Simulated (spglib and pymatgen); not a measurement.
**Pr₅Si₄: a form to analyse**

Space group P4₁2₁2 (No. 92); a = b = 7.9596 Å, c = 15.3580 Å, α = β = γ = 90.00°

```json
[
 {"atom": "Pr", "site": "4a", "symmetry": "..2", "x": "0.1908", "y": "0.1908", "z": "0.5000"},
 {"atom": "Pr", "site": "8b", "symmetry": "1", "x": "0.4896", "y": "0.1217", "z": "0.0517"},
 {"atom": "Pr", "site": "8b", "symmetry": "1", "x": "0.0195", "y": "0.1273", "z": "0.1247"},
 {"atom": "Si", "site": "8b", "symmetry": "1", "x": "0.3024", "y": "0.3312", "z": "0.2024"},
 {"atom": "Si", "site": "8b", "symmetry": "1", "x": "0.0780", "y": "0.2889", "z": "0.3087"}
]
```

Question: Which lines does a powder of this crystal give with Co Kα radiation (λ = 1.79026 Å)?

Answer: Simulated powder pattern, Co Kα, λ = 1.79026 Å (kinematic, ideal powder, no thermal factors, no anomalous dispersion; the 30 strongest lines at most, above 1 %, up to 2θ = 90°):

```json
[
 {"2θ (°)": "26.00", "I/Imax (%)": "8.6", "hkl": "(200)"},
 {"2θ (°)": "26.87", "I/Imax (%)": "23", "hkl": "(201)"},
 {"2θ (°)": "27.34", "I/Imax (%)": "9.8", "hkl": "(113)"},
 {"2θ (°)": "29.13", "I/Imax (%)": "9.2", "hkl": "(210)"},
 {"2θ (°)": "29.35", "I/Imax (%)": "29", "hkl": "(202)"},
 {"2θ (°)": "29.92", "I/Imax (%)": "18", "hkl": "(211)"},
 {"2θ (°)": "30.00", "I/Imax (%)": "33", "hkl": "(104)"},
 {"2θ (°)": "32.79", "I/Imax (%)": "33", "hkl": "(114)"},
 {"2θ (°)": "33.10", "I/Imax (%)": "34", "hkl": "(203)"},
 {"2θ (°)": "35.67", "I/Imax (%)": "73", "hkl": "(213)"},
 {"2θ (°)": "36.40", "I/Imax (%)": "13", "hkl": "(105)"},
 {"2θ (°)": "37.73", "I/Imax (%)": "100", "hkl": "(221)"},
 {"2θ (°)": "37.80", "I/Imax (%)": "19", "hkl": "(204)"},
 {"2θ (°)": "38.78", "I/Imax (%)": "46", "hkl": "(115)"},
 {"2θ (°)": "40.04", "I/Imax (%)": "12", "hkl": "(301)"},
 {"2θ (°)": "40.11", "I/Imax (%)": "11", "hkl": "(214)"},
 {"2θ (°)": "41.83", "I/Imax (%)": "45", "hkl": "(302)"},
 {"2θ (°)": "42.57", "I/Imax (%)": "12", "hkl": "(223)"},
 {"2θ (°)": "51.94", "I/Imax (%)": "9.7", "hkl": "(117)"},
 {"2θ (°)": "55.38", "I/Imax (%)": "31", "hkl": "(402)"},
 {"2θ (°)": "57.12", "I/Imax (%)": "8.8", "hkl": "(412)"},
 {"2θ (°)": "59.03", "I/Imax (%)": "19", "hkl": "(118)"},
 {"2θ (°)": "59.84", "I/Imax (%)": "31", "hkl": "(316)"},
 {"2θ (°)": "60.84", "I/Imax (%)": "12", "hkl": "(421)"},
 {"2θ (°)": "62.16", "I/Imax (%)": "11", "hkl": "(422)"},
 {"2θ (°)": "64.15", "I/Imax (%)": "13", "hkl": "(334)"},
 {"2θ (°)": "65.53", "I/Imax (%)": "19", "hkl": "(317)"},
 {"2θ (°)": "78.65", "I/Imax (%)": "10", "hkl": "(319)"},
 {"2θ (°)": "80.07", "I/Imax (%)": "7.9", "hkl": "(515)"},
 {"2θ (°)": "84.39", "I/Imax (%)": "13", "hkl": "(516)"}
]
```

The structure is the DFT-relaxed one (GGA, GGA+U or r2SCAN) of Materials Project entry mp-542465. By spglib and pymatgen, symprec 0.01 Å.
